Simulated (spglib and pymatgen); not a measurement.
# Lu(BRu)4: one structure

Space group I4₁/acd, origin choice 1 (No. 142); a = 7.406 Å, b = 7.406 Å, c = 14.953 Å, α = 90.00°, β = 90.00°, γ = 90.00°

| atom | site | symmetry | x | y | z |
|---|---|---|---|---|---|
| Lu | 8b | 2.22 | 0.0000 | 0.0000 | 0.2500 |
| B | 32g | 1 | 0.1681 | 0.1386 | 0.0811 |
| Ru | 32g | 1 | 0.1149 | 0.3496 | 0.1883 |

Primitive lattice vectors (Å):
```
-3.7032   3.7032   7.4763
 3.7032  -3.7032   7.4763
 3.7032   3.7032  -7.4763
```

**Question.** Give the reciprocal lattice vectors (with 2π) and the volume of the Brillouin zone.

**Answer.** rows in 1/Å:
```
0.0000  0.8484  0.4202
0.8484  0.0000  0.4202
0.8484  0.8484  0.0000
```

Zone volume 0.6049 Å⁻³.

**Question.** How many irreducible k-points remain of a Γ-centred 8×8×8 mesh, with time reversal?

**Answer.** 59 of 512.

Structure: Materials Project mp-568184, relaxed with DFT. Worked out with spglib and pymatgen to 0.01 Å.
